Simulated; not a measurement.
Unnamed-code run on CoGa (P4mm, 2 atoms in the cell): self-consistent single point.

Method: PBE (plane waves, PAW; the unnamed code).

The change in words: lattice scaled by 0.98; kpoints.mp_grid.grid: 11 11 11 → 33 33 33. Reference geometry:
```
CELL_PARAMETERS angstrom
      2.88864     0.00000     0.00000
      0.00000     2.88864     0.00000
      0.00000     0.00000     2.88864
ATOMIC_POSITIONS crystal
  Ga 0.50000 0.50000 0.51731
  Co 0.00000 0.00000 0.00000
```

Reference input (self-consistent single point, DFT, PBE, plane waves, default PAW files): basis.ecutwfc = 420 eV; kpoints.mp_grid.grid = 11 11 11; hamiltonian.xc = pbe; hamiltonian.pseudopotentials = {kind: paw} (the program's default PAW files); scf.occupations.method = gaussian; scf.occupations.width = 0.1 eV. This run's input differs from it in these lines:

Input for the unnamed code:
```diff
@@ -3,5 +3,5 @@
   lattice:
-    - [2.888640, 0.000000, 0.000000]
-    - [0.000000, 2.888640, 0.000000]
-    - [0.000000, 0.000000, 2.888640]
+    - [2.830867, 0.000000, 0.000000]
+    - [0.000000, 2.830867, 0.000000]
+    - [0.000000, 0.000000, 2.830867]
   atoms:
@@ -12,3 +12,3 @@
 kpoints:
-  mp_grid: { grid: [11, 11, 11] }
+  mp_grid: { grid: [33, 33, 33] }
 hamiltonian:
```

Output (repeated stretches shortened):

```
SCF iter   1: F=—  HF=-8909.636932 eV  |F-HF|=—  |Δ(HF+E_count)|=         —  Δρ=3.89e-3  dr2=1.91e-3  ethr=1.77e-3  ⟨swp⟩=5.2  Hψ=201020  notcnv=0
all-band conjugate gradients solve this SCF's bands
preconditioner: auto → none
SCF iter   2: F=—  HF=-8909.636852 eV  |F-HF|=—  |Δ(HF+E_count)|=   8.04e-5  Δρ=2.22e-3  dr2=6.94e-4  ethr=6.37e-6  ⟨swp⟩=2.1  Hψ=98712  notcnv=0
SCF iter   3: F=—  HF=-8909.636776 eV  |F-HF|=—  |Δ(HF+E_count)|=   7.58e-5  Δρ=1.80e-4  dr2=2.40e-6  ethr=2.31e-6  ⟨swp⟩=1.7  Hψ=51796  notcnv=0
SCF iter   4: F=—  HF=-8909.636757 eV  |F-HF|=—  |Δ(HF+E_count)|=   1.97e-5  Δρ=6.09e-5  dr2=6.51e-7  ethr=7.99e-9  ⟨swp⟩=2.0  Hψ=82261  notcnv=0
SCF iter   5: F=—  HF=-8909.636756 eV  |F-HF|=—  |Δ(HF+E_count)|=   3.21e-7  Δρ=2.85e-5  dr2=8.73e-8  ethr=2.17e-9  ⟨swp⟩=2.0  Hψ=73668  notcnv=0
SCF iter   6: F=-8909.636756 eV  HF=-8909.636756 eV  |F-HF|=1.29e-8  |Δ(HF+E_count)|=   7.09e-8  Δρ=8.66e-6  dr2=8.79e-9  ethr=2.91e-10  ⟨swp⟩=4.7  Hψ=191960  notcnv=0
SCF 1 converged in 6 iterations: F = -8909.636756 eV  dr2 = 8.79e-9
Free energy (F): -8909.636756 eV
Internal energy: -8909.630987 eV  (E = F + TS)
E sigma→0 (E₀):  -8909.633872 eV
Entropy (-TS):   -0.005769 eV (-2.884 meV/atom)
Fermi energy:    17.984385 eV
--- Forces (eV/Å), atoms counted from 1 ---
  atom   1  Ga     0.00000000     0.00000000    -0.37671133
  atom   2  Co    -0.00000000     0.00000000     0.37674508
--- Stress (GPa, compression-positive) ---
       10.969032       0.000000       0.000000
        0.000000      10.969032       0.000000
        0.000000       0.000000      10.739071
  P = ⅓ Tr σ = 10.8924 GPa (108.924 kbar)
  The stress holds the Pulay correction. Without it, at fixed plane waves, as pw.x and ABINIT print it: P = 10.7557 GPa
```

The run converged in 6 iterations. Against the reference run the free energy rises by 20.3 meV/atom, the pressure goes from -1.09 to 10.89 GPa and the largest force goes from 0.293 to 0.377 eV/Å.

The starting cell has typed, rounded lattice constants, without a prior relaxation at this level. Its lattice was rescaled by up to half a per cent. One atom was moved a little off its site on purpose. For this run, on top of that: lattice scaled by 0.98. Spin polarisation is off. With a pressure of about 11 GPa the cell is away from its equilibrium volume at this level. The unnamed code's pressure includes its estimate of the finite-basis (Pulay) stress.

Cost on one core of a shared machine: roughly 90 s.
